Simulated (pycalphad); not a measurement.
Computed with pycalphad from the COST 507 light-alloy database (1999), at 1 atm. The data set is of 1999 and partly superseded. Amounts are mole fractions of atoms. Diffusion is slow at the low end, where real alloys seldom reach equilibrium.

**Question.** Give the equilibrium state of Zr-34.7Al (at.%) at 597 °C.

**Answer.** ALZR2, fraction 0.795, with 33.3 Al at.%; AL2ZR3, fraction 0.205, with 40.0 Al at.%.

**Question.** Give the equilibrium state of Zr-34.7Al (at.%) at 1117 °C.

**Answer.** ALZR2, fraction 0.672, with 33.3 Al at.%; AL3ZR5, fraction 0.328, with 37.5 Al at.%.

Database names, with the compositions (at.%) that they take in these runs: AL2ZR3: Zr 60 Al 40; AL3ZR5: Zr 62 Al 38; ALZR2: Zr 67 Al 33.
